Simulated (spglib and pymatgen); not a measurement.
**SmClO: a form to analyse**

SmClO: tetragonal, a = 3.9884 Å, b = 3.9884 Å, c = 6.7322 Å, α = 90.00°, β = 90.00°, γ = 90.00°.

Problem. Give the spacings of the planes (0 1 -1) and (1 -2 3) and the angle between them.

Solution. d(0 1 -1) = 3.431 Å, d(1 -2 3) = 1.396 Å, angle between normals 156.9°; both lie in the zone [1 -1 -1].

Problem. Give the spacings of the planes (0 3 -2) and (322) and the angle between them.

Solution. d(0 3 -2) = 1.237 Å, d(322) = 1.051 Å, angle between normals 67.9°; both lie in the zone [10 -6 -9].

Problem. Give the spacings of the planes (2 3 -1) and (110) and the angle between them.

Solution. d(2 3 -1) = 1.092 Å, d(110) = 2.820 Å, angle between normals 14.6°; both lie in the zone [1 -1 -1].

Coordinates from mp-27823 of the Materials Project (computed, not measured). Analysis: spglib and pymatgen, 0.01 Å.
